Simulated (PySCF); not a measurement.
Gas-phase reaction: SnH₂ + 4 Cl ⇌ SnHCl₃ + HCl

Method: PySCF energies (xtb for GFN2) plus ideal-gas RRHO corrections (1 bar). † marks an energy on the PBE0/def2-TZVP geometry and frequencies; other levels use their own. MP2 and CCSD(T) freeze the core. Open shells (unrestricted): Cl (multiplicity 2, electronic degeneracy 6); the rest are closed-shell singlets. GFN2 has no spin-polarisation term. Spin-orbit splitting is ignored; it lowers the true energy and changes the entropy of Cl. Sn: scalar-relativistic def2 core potential, no spin-orbit coupling. SnH₂, SnHCl₃: computed as isolated molecules; such fragments, hydroxides, amides, oligomers or adducts are transient or little studied in the gas. MP2 isn't extrapolated to the basis-set limit; its ΔH°(298 K) is -1103.2 kJ in def2-SVP and -1191.9 kJ in def2-TZVPP. CCSD(T) isn't extrapolated to the basis-set limit; its ΔH°(298 K) is -1039.1 kJ in def2-SVP and -1118.3 kJ in def2-TZVPP. The harmonic model lacks anharmonicity and excited electronic states, which grow with temperature; levels with a mode under 35 cm⁻¹ are left out. Soft modes under 120 cm⁻¹ make the harmonic entropy rough for SnHCl₃.

| level | ΔE electronic, kJ | ΔH°(298 K), kJ | ΔS°(298 K), J/K | ΔG°(1200 K), kJ |
|---|---|---|---|---|
| CCSD(T)/def2-SVP† | -1052 | -1039 | -370 | -594 |
| GFN2-xTB | -986 | -978 | -359 | -548 |
| MP2/def2-SVP† | -1116 | -1103 | -370 | -658 |
| PBE/def2-SVP | -1171 | -1159 | -367 | -717 |
| PBE0/def2-TZVP | -1169 | -1156 | -370 | -711 |
| ωB97M-V/def2-TZVP† | -1183 | -1170 | -370 | -725 |
ΔH° is lowest at ωB97M-V/def2-TZVP† and highest at GFN2-xTB. No reference value is set beside these.
